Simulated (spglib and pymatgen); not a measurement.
# CeDyS3 in Pnma

Space group Pnma (No. 62); a = 7.435 Å, b = 4.018 Å, c = 15.320 Å, α = β = γ = 90.00°

```tsv
atom	site	symmetry	x	y	z
Ce	4c	.m.	0.1399	0.2500	0.2029
Dy	4c	.m.	0.2322	0.7500	0.4568
S	4c	.m.	0.1267	0.7500	0.0623
S	4c	.m.	0.1507	0.2500	0.7834
S	4c	.m.	0.0141	0.2500	0.3955
```

Question: Do the factor-group analysis of the Γ-point phonons.

Answer: Point group mmm, 20 atoms in the primitive cell, 60 modes. Γ = 10Ag + 5B1g + 10B2g + 5B3g + 5Au + 10B1u + 5B2u + 10B3u. Acoustic: B1u + B2u + B3u. IR active: 9B1u + 4B2u + 9B3u. Raman active: 10Ag + 5B1g + 10B2g + 5B3g. Silent: 5Au. (Labels as in phonopy's character tables, standard setting.)

Coordinates from mp-20775 of the Materials Project (computed, not measured). By spglib and pymatgen, symprec 0.01 Å.
